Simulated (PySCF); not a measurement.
These are B3LYP-D3(BJ)/def2-TZVP // r2SCAN-D4/def2-SVP run with PySCF values and carry that method's errors. Isolated molecules, 0 K electronic values unless said otherwise. One relaxed conformer stands for a flexible species; it need not be the lowest. B3LYP has the VWN-RPA correlation part, as in Gaussian. 

Reference species: [Cd(OCH3)(OH)] (neutral, multiplicity 1).

```yaml
charge on the central atom (Mulliken): 0.87 e
mean_distance_from_the_central_atom_to_its_bonded_neighbours: 1.963 Å
```

Changed species: [Cd(OCH3)(F)] (Y = F; the reference has Y = OH).

Q: Give the shifts of the charge on the central atom (Mulliken) and mean distance from the central atom to its bonded neighbours.

A: the charge on the central atom (Mulliken) rises by 0.09 e, to 0.96 e; the mean distance from the central atom to its bonded neighbours drops by 0.021 Å, to 1.942 Å.
